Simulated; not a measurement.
# cubic cage (HSiO1.5)7(phenylSiO1.5) (charge 0, multiplicity 1)

Method: the program with PBE-D3(BJ)/def2-SVP.

```yaml
HOMO: -6.46 eV
dipole_moment: 1.39 D
LUMO: -1.68 eV
HOMO–LUMO gap: 4.77 eV
total_energy: -3451.7465 Ha
cost: roughly 17 core-minutes
```

```xyz
38

Si     0.8569    -0.0036     0.6483
Si    -1.3917     2.2566     0.6082
Si    -3.6530    -0.0014     0.5987
Si    -1.3912    -2.2563     0.6106
Si     0.8586     0.0038    -2.5711
Si    -1.3838     2.2561    -2.5821
Si    -3.6466    -0.0023    -2.5814
Si    -1.3821    -2.2512    -2.5849
O     -0.0369     1.3669     0.9575
O     -0.0404    -1.3663     0.9783
O      1.2628    -0.0064    -0.9659
O     -2.7536     1.3576     0.9154
O     -1.3707     2.7181    -0.9872
O     -2.7561    -1.3615     0.9169
O     -4.1300    -0.0014    -0.9923
O     -1.3574    -2.7044    -0.9877
O     -0.0245     1.3671    -2.9248
O     -0.0339    -1.3495    -2.9384
O     -2.7425     1.3540    -2.8948
O     -2.7514    -1.3645    -2.8961
H     -1.4095     3.4674     1.4596
H     -4.8548     0.0002     1.4622
H     -1.4094    -3.4733     1.4532
H      2.0894     0.0040    -3.3933
H     -1.3992     3.4652    -3.4354
H     -4.8444     0.0014    -3.4503
H     -1.3887    -3.4642    -3.4325
C      2.3720    -0.0022     1.7129
C      2.8682    -1.2049     2.2626
C      4.0334    -1.2053     3.0441
C      4.7145    -0.0023     3.2888
C      4.2272     1.2022     2.7554
C      3.0616     1.2024     1.9758
H      2.3308    -2.1483     2.0791
H      4.4115    -2.1484     3.4674
H      5.6300    -0.0030     3.9002
H      4.7565     2.1468     2.9533
H      2.6779     2.1516     1.5698
```
